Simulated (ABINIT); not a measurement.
An input for ABINIT 10.8.3 (GaAs (F-43m)):

```
acell 3*1.0 Angstrom
rprim 
  0.000000000000 2.826850000000 2.826850000000
  2.826850000000 0.000000000000 2.826850000000
  2.826850000000 2.826850000000 -0.000000000000
ntypat 2
znucl 31 33
natom 2
typat 1 2
xred 
  0.000000000000 0.000000000000 0.000000000000
  0.250000000000 0.250000000000 0.250000000000
pp_dirpath "pseudos"
pseudos "Ga.upf, As.upf"
ecut 45
ngkpt 4 4 4
nshiftk 1
shiftk 0 0 0
kptopt 1
chksymbreak 0
istwfk *1
occopt 1
irdwfk 1
optdriver 3
nband 109
ecuteps 5.5
inclvkb 0
awtr 1
symchi 1
indata_prefix "in"
outdata_prefix "out"
tmpdata_prefix "tmp"
```

```sh
OMP_NUM_THREADS=1 mpirun -n 4 abinit run.abi > log
```

**Question.** Estimate wall time and host memory on 4 MPI ranks of Intel Xeon Platinum 8375C at 2.90GHz (Ice Lake), shared host.

It took 44 s; on shared hardware allow 22 s to 88 s. Peak host memory was 1.1 GiB.

[Paths, hosts, dates, memory and timing lines, banners, echoed tables and standing remarks are left out of the program output.]

[Logs are printed without paths, hosts, clocks, repeated set-up lines and the standing remarks that a program may print on its own settings, such as how far it seeks lower states.]

[Runs of the session that timed out or met a known fault of the program may be left out.]

[Hosts, paths, dates, database ids (printed as entryN), source tags and the programs' standing remarks are cut or masked in the printed files.]

[G0W0 gaps are taken among the corrected bands and points alone; a level outside them can change the order at an edge.]

[Where the unnamed code stands beside ABINIT at settings called matched, ABINIT's density can come from a denser mesh and the files from another edition; pairs whose starting gaps differed by over 0.03 eV were left out, so agreement reads better than it is.]
